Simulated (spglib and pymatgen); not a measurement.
**Nd$_{3}$Ho in I4/mmm**

Space group I4/mmm (No. 139); a = b = 5.1708 Å, c = 10.2437 Å, α = β = γ = 90.00°

```csv
atom,site,symmetry,x,y,z
Nd,4d,-4m2,0.0000,0.5000,0.2500
Nd,2b,4/mmm,0.0000,0.0000,0.5000
Ho,2a,4/mmm,0.0000,0.0000,0.0000
```

**Question.** Decompose the zone-centre vibrations into irreducible representations and say which are IR or Raman active.

**Answer.** Point group 4/mmm, 4 atoms in the primitive cell, 12 modes. Γ = B1g + Eg + 3A2u + 3Eu. Acoustic: A2u + Eu. IR active: 2A2u + 2Eu. Raman active: B1g + Eg. Silent: none. (Labels as in phonopy's character tables, standard setting.)

Coordinates from mp-976418 of the Materials Project (computed, not measured). (spglib and pymatgen; tolerance 0.01 Å.)
